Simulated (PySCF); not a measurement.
Gas-phase reaction: 2 AlCl₂NH₂ = 2 AlH₂Cl + 2 Cl + N₂

Computed with PySCF and rigid-rotor harmonic-oscillator thermochemistry at 1 bar. † marks an energy on the PBE0/def2-TZVP geometry and frequencies; other levels use their own. CCSD(T) freezes the core. 6-31G* has spherical d functions here. Open shells (unrestricted): Cl (multiplicity 2); the rest are closed-shell singlets. Spin-orbit splitting is ignored; it lowers the true energy and changes the entropy of Cl. B3LYP is the form with VWN-RPA correlation. AlCl₂NH₂, AlH₂Cl: computed as isolated molecules; such fragments, hydroxides, amides, oligomers or adducts are transient or little studied in the gas. CCSD(T) isn't extrapolated to the basis-set limit.

B3LYP/6-31G* gives ΔH°(298 K) = 886 kJ.

Question: What do PBE0/def2-TZVP, CCSD(T)/def2-TZVPP†, B3LYP/def2-TZVP† give?

Answer: PBE0/def2-TZVP: 999 kJ; CCSD(T)/def2-TZVPP†: 952 kJ; B3LYP/def2-TZVP†: 935 kJ. For scale, ΔH°(298 K) is 886 kJ at this level, 991 kJ at ωB97M-V/def2-TZVP†, and runs from 707 to 1169 kJ over the 20 levels computed († marks an energy on the PBE0/def2-TZVP geometry).
